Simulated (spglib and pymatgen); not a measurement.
**K3InP2 in Ibam**

Space group Ibam (No. 72); a = 7.6769 Å, b = 14.5222 Å, c = 6.7998 Å, α = 90.00°, β = 90.00°, γ = 90.00°

```
atom  site  symmetry       x       y       z
----  ----  --------  ------  ------  ------
K       8j       ..m  0.2002  0.1841  0.0000
K       4b       222  0.0000  0.5000  0.2500
In      4a       222  0.0000  0.0000  0.2500
P       8j       ..m  0.3106  0.4032  0.0000
```

In the conventional cell, repeated periodically, the K atom at (0.0000, 0.5000, 0.2500) of the first cell is replaced by Sc; no atom relaxes.

What space group results, and how do the sites split?

Orthorhombic, point group 222 (order 4, from 8), Pearson symbol oP24. Geometry alone; nothing is said of energy. Sites in one of the equivalent settings:

Space group P222 (No. 16); a = 6.7998 Å, b = 7.6769 Å, c = 14.5222 Å, α = β = γ = 90.00°

| atom | site | symmetry | x | y | z |
|---|---|---|---|---|---|
| K | 4u | 1 | 0.7500 | 0.2002 | 0.1841 |
| K | 4u | 1 | 0.2500 | 0.2998 | 0.3159 |
| K | 1c | 222 | 0.0000 | 0.5000 | 0.0000 |
| K | 1e | 222 | 0.5000 | 0.5000 | 0.0000 |
| In | 1b | 222 | 0.5000 | 0.0000 | 0.0000 |
| In | 1a | 222 | 0.0000 | 0.0000 | 0.0000 |
| P | 4u | 1 | 0.2500 | 0.1894 | 0.0968 |
| P | 4u | 1 | 0.2500 | 0.3106 | 0.5968 |
| K | 1f | 222 | 0.5000 | 0.0000 | 0.5000 |
| Sc | 1d | 222 | 0.0000 | 0.0000 | 0.5000 |
| In | 1g | 222 | 0.0000 | 0.5000 | 0.5000 |
| In | 1h | 222 | 0.5000 | 0.5000 | 0.5000 |

The structure is the DFT-relaxed one (GGA, GGA+U or r2SCAN) of Materials Project entry mp-20256. (spglib and pymatgen; tolerance 0.01 Å.)
